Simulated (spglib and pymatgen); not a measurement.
```yaml
crystal:
  lattice:
    - [0.00000, 5.61266, 5.61266]
    - [5.61266, 0.00000, 5.61266]
    - [5.61266, 5.61266, 0.00000]
  atoms:
    - { symbol: Yb, position: [0.12500, 0.62500, 0.62500] }
    - { symbol: Yb, position: [0.62500, 0.62500, 0.12500] }
    - { symbol: Yb, position: [0.62500, 0.12500, 0.62500] }
    - { symbol: Yb, position: [0.62500, 0.62500, 0.62500] }
    - { symbol: Mg, position: [0.25000, 0.25000, 0.25000] }
    - { symbol: Mg, position: [0.00000, 0.00000, 0.00000] }
    - { symbol: S, position: [0.86819, 0.37727, 0.37727] }
    - { symbol: S, position: [0.87273, 0.87273, 0.38181] }
    - { symbol: S, position: [0.37727, 0.86819, 0.37727] }
    - { symbol: S, position: [0.87273, 0.87273, 0.87273] }
    - { symbol: S, position: [0.37727, 0.37727, 0.37727] }
    - { symbol: S, position: [0.87273, 0.38181, 0.87273] }
    - { symbol: S, position: [0.37727, 0.37727, 0.86819] }
    - { symbol: S, position: [0.38181, 0.87273, 0.87273] }
```

Q: Give it as an XYZ file.

A: 
```xyz
14
Lattice="0.0000 5.6127 5.6127 5.6127 0.0000 5.6127 5.6127 5.6127 0.0000" Properties=species:S:1:pos:R:3 pbc="T T T"
Yb     7.0158     4.2095     4.2095
Yb     4.2095     4.2095     7.0158
Yb     4.2095     7.0158     4.2095
Yb     7.0158     7.0158     7.0158
Mg     2.8063     2.8063     2.8063
Mg     0.0000     0.0000     0.0000
S      4.2350     6.9903     6.9903
S      7.0413     7.0413     9.7967
S      6.9903     4.2350     6.9903
S      9.7967     9.7967     9.7967
S      4.2350     4.2350     4.2350
S      7.0413     9.7967     7.0413
S      6.9903     6.9903     4.2350
S      9.7967     7.0413     7.0413
```

Coordinates from mp-8272 of the Materials Project (computed, not measured). Worked out with spglib and pymatgen to 0.01 Å.
